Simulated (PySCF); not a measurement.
Gas-phase reaction: B2O2 + B2H6 ⇌ 2 B2O + 3 H2

Method: PySCF energies plus ideal-gas RRHO corrections (1 bar). S°(298 K) at PBE0/def2-TZVP differs from the NASA 1993 table for B2O (+19 J/mol/K); whether the harmonic model or the table's entry is off was not settled. † marks an energy on the PBE0/def2-TZVP geometry and frequencies. CCSD(T) freezes the core. All species are closed-shell singlets. B3LYP is the form with VWN-RPA correlation. CCSD(T) isn't extrapolated to the basis-set limit; its ΔH°(298 K) is 784.9 kJ in def2-SVP and 751.3 kJ in def2-TZVPP. The harmonic model lacks anharmonicity and excited electronic states, which grow with temperature; levels with a mode under 35 cm⁻¹ are left out. Strong static correlation: B2O. Soft modes under 120 cm⁻¹ make the harmonic entropy rough for B2O. Warning, large T1 diagnostic: B2O2 (CCSD(T)/def2-SVP†).

ΔH° and ΔS° at 298 K: B3LYP/def2-TZVP† 795 kJ, 405 J/K; BLYP/def2-TZVP† 788 kJ, 405 J/K; CCSD(T)/def2-SVP† 785 kJ, 405 J/K.

### Question
With the heat capacities included, give log10 K (1 bar) at 1000, 1400, 1600, 1800, 2500 K from B3LYP/def2-TZVP†, BLYP/def2-TZVP†, CCSD(T)/def2-SVP†.

### Answer
```csv
T (K),B3LYP/def2-TZVP†,BLYP/def2-TZVP†,CCSD(T)/def2-SVP†
1000,-19.3,-18.9,-18.8
1400,-7.2,-7.0,-6.8
1600,-3.4,-3.2,-3.1
1800,-0.5,-0.4,-0.3
2500,5.8,6.0,6.1
```
